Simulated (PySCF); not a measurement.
Gas-phase reaction: InCl3 + H2 ⇌ InH2Cl + 2 Cl

Energies from PySCF, thermal terms from the rigid-rotor harmonic-oscillator model, ideal gas at 1 bar. † marks an energy on the PBE0/def2-TZVP geometry and frequencies. MP2 and CCSD(T) freeze the core. Open shells (unrestricted): Cl (multiplicity 2, electronic degeneracy 6); the rest are closed-shell singlets. Spin-orbit splitting is ignored; it lowers the true energy and changes the entropy of Cl. In: scalar-relativistic def2 core potential, no spin-orbit coupling. InH2Cl: computed as isolated molecules; such fragments, hydroxides, amides, oligomers or adducts are transient or little studied in the gas. MP2 isn't extrapolated to the basis-set limit; its ΔH°(298 K) is 590.1 kJ in def2-SVP and 628.0 kJ in def2-TZVPP. CCSD(T) isn't extrapolated to the basis-set limit; its ΔH°(298 K) is 558.3 kJ in def2-SVP and 586.2 kJ in def2-TZVPP. The harmonic model lacks anharmonicity and excited electronic states, which grow with temperature; levels with a mode under 35 cm⁻¹ are left out. Soft modes under 120 cm⁻¹ make the harmonic entropy rough for InCl3.

| level | ΔE electronic, kJ | ΔH°(298 K), kJ | ΔS°(298 K), J/K | ΔG°(1400 K), kJ |
|---|---|---|---|---|
| BLYP/def2-TZVP† | 579 | 576 | 141 | 381 |
| CCSD(T)/def2-SVP† | 562 | 558 | 141 | 364 |
| CCSD(T)/def2-TZVPP† | 589 | 586 | 141 | 392 |
| MP2/def2-SVP† | 593 | 590 | 141 | 396 |
| PBE0/def2-SVP† | 591 | 588 | 141 | 393 |
| r2SCAN/def2-TZVP† | 617 | 613 | 141 | 419 |
ΔH° is lowest at CCSD(T)/def2-SVP† and highest at r2SCAN/def2-TZVP†. No reference value is set beside these.
